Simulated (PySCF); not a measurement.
CH6AlAsO, SMILES C[O][AlH][AsH2].

Geometry optimised at ωB97X-D3(BJ)/def2-SVP. The structure was generated by enumeration; whether it is a known compound was not checked. Other conformers were not sampled.

Two levels are set side by side: TDA-PBE/def2-SVPD (PySCF) and TDA-CAM-B3LYP/def2-SVPD (PySCF). Vertical, same geometry. The lowest singlet is HOMO→LUMO 94 % with PBE and HOMO→LUMO 90 % with the other functional; states are paired by order. Differences are taken from unrounded values.

```
quantity                               TDA-PBE
-------------------------------------  -------
lowest singlet excitation (eV)            4.61
lowest triplet excitation (TDA) (eV)      4.08
first bright state (f over 0.05) (eV)     5.49
its oscillator strength                   0.07
```

### Question
These are the TDA-PBE values. What does TDA-CAM-B3LYP give? (The exact figures need the calculation; the answer reports its results.)

### Answer

| quantity | TDA-CAM-B3LYP | TDA-PBE minus TDA-CAM-B3LYP |
|---|---|---|
| lowest singlet excitation (eV) | 5.17 | -0.56 |
| lowest triplet excitation (TDA) (eV) | 4.59 | -0.51 |
| first bright state (f over 0.05) (eV) | 6.06 | -0.57 |
| its oscillator strength | 0.10 | -0.03 |

A lower first singlet is the usual sign of a functional without exact exchange. Differences between two approximate levels are no errors against the true value.

Rough cost on one machine, each run with all the roots and properties that it gave: TDA-CAM-B3LYP against TDA-PBE about 4 times.
